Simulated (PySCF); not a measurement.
Gas-phase reaction: 2 AlCl3.NH3 + Al ⇌ Cl + AlH2Cl + 2 AlCl2NH2

Method: PySCF energies plus ideal-gas RRHO corrections (1 bar). † marks an energy on the PBE0/def2-TZVP geometry and frequencies; other levels use their own. MP2 freezes the core. Open shells (unrestricted): Al (multiplicity 2), Cl (multiplicity 2); the rest are closed-shell singlets. Spin-orbit splitting is ignored; it lowers the true energy and changes the entropy of Al, Cl. B3LYP is the form with VWN-RPA correlation. Adducts (AlCl3.NH3) have no counterpoise correction, and HF, PBE, BLYP, B3LYP and PBE0 lack dispersion. AlH2Cl, AlCl2NH2: computed as isolated molecules; such fragments, hydroxides, amides, oligomers or adducts are transient or little studied in the gas. MP2 isn't extrapolated to the basis-set limit.

```json
[
 {"level": "B3LYP/def2-TZVP†", "ΔH°(298 K), kJ": "227"},
 {"level": "MP2/def2-TZVPP†", "ΔH°(298 K), kJ": "271"},
 {"level": "PBE0/def2-TZVP", "ΔH°(298 K), kJ": "___"},
 {"level": "r2SCAN/def2-TZVP†", "ΔH°(298 K), kJ": "___"},
 {"level": "ωB97X-V/def2-TZVP†", "ΔH°(298 K), kJ": "257"}
]
```

Question: Complete the blanks.

Answer: 
- PBE0/def2-TZVP, ΔH°(298 K), kJ: 271
- r2SCAN/def2-TZVP†, ΔH°(298 K), kJ: 262
